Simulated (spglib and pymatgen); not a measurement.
```yaml
crystal:
  lattice:
    - [-3.53748, 3.53748, 9.24531]
    - [3.53748, -3.53748, 9.24531]
    - [3.53748, 3.53748, -9.24531]
  atoms:
    - { symbol: Cr, position: [0.75000, 0.25000, 0.50000] }
    - { symbol: Cr, position: [0.00000, 0.00000, 0.00000] }
    - { symbol: Si, position: [0.25000, 0.75000, 0.50000] }
    - { symbol: Si, position: [0.50000, 0.50000, 0.00000] }
    - { symbol: Ag, position: [0.17040, 0.62500, 0.04540] }
    - { symbol: Ag, position: [0.37500, 0.82960, 0.95460] }
    - { symbol: Ag, position: [0.57960, 0.12500, 0.95460] }
    - { symbol: Ag, position: [0.87500, 0.42040, 0.04540] }
    - { symbol: Ag, position: [0.57960, 0.62500, 0.45460] }
    - { symbol: Ag, position: [0.37500, 0.42040, 0.54540] }
    - { symbol: Ag, position: [0.17040, 0.12500, 0.54540] }
    - { symbol: Ag, position: [0.87500, 0.82960, 0.45460] }
    - { symbol: Ag, position: [0.74009, 0.74009, 0.00000] }
    - { symbol: Ag, position: [0.49009, 0.99009, 0.50000] }
    - { symbol: Ag, position: [0.00991, 0.50991, 0.50000] }
    - { symbol: Ag, position: [0.25991, 0.25991, 0.00000] }
    - { symbol: O, position: [0.10937, 0.80180, 0.30757] }
    - { symbol: O, position: [0.55180, 0.74423, 0.19243] }
    - { symbol: O, position: [0.49423, 0.80180, 0.69243] }
    - { symbol: O, position: [0.55180, 0.35937, 0.80757] }
    - { symbol: O, position: [0.64063, 0.44820, 0.19243] }
    - { symbol: O, position: [0.19820, 0.89063, 0.69243] }
    - { symbol: O, position: [0.25577, 0.44820, 0.80757] }
    - { symbol: O, position: [0.19820, 0.50577, 0.30757] }
    - { symbol: O, position: [0.80139, 0.10617, 0.30478] }
    - { symbol: O, position: [0.85617, 0.05139, 0.80478] }
    - { symbol: O, position: [0.80139, 0.49661, 0.69522] }
    - { symbol: O, position: [0.24661, 0.05139, 0.19522] }
    - { symbol: O, position: [0.94861, 0.75339, 0.80478] }
    - { symbol: O, position: [0.89383, 0.19861, 0.69522] }
    - { symbol: O, position: [0.94861, 0.14383, 0.19522] }
    - { symbol: O, position: [0.50339, 0.19861, 0.30478] }
```

Question: What is the symmetry of this crystal? Give space group, standard cell and sites.

Answer: Tetragonal, point group 4/mmm, Pearson symbol tI64; the primitive cell holds 32 atoms. Sites, in one of the equivalent choices of origin:

Space group I4₁/amd, origin choice 1 (No. 141); a = b = 7.0750 Å, c = 18.4906 Å, α = β = γ = 90.00°

```
atom  site  symmetry       x       y       z
----  ----  --------  ------  ------  ------
Cr      4a      -4m2  0.0000  0.0000  0.0000
Si      4b      -4m2  0.0000  0.0000  0.5000
Ag     16f       .2.  0.2954  0.2500  0.1250
Ag      8e      2mm.  0.0000  0.0000  0.2599
O      16h       .m.  0.3076  0.0000  0.1982
O      16h       .m.  0.0000  0.1952  0.0514
```

Coordinates from mp-1200173 of the Materials Project (computed, not measured). (spglib and pymatgen; tolerance 0.01 Å.)
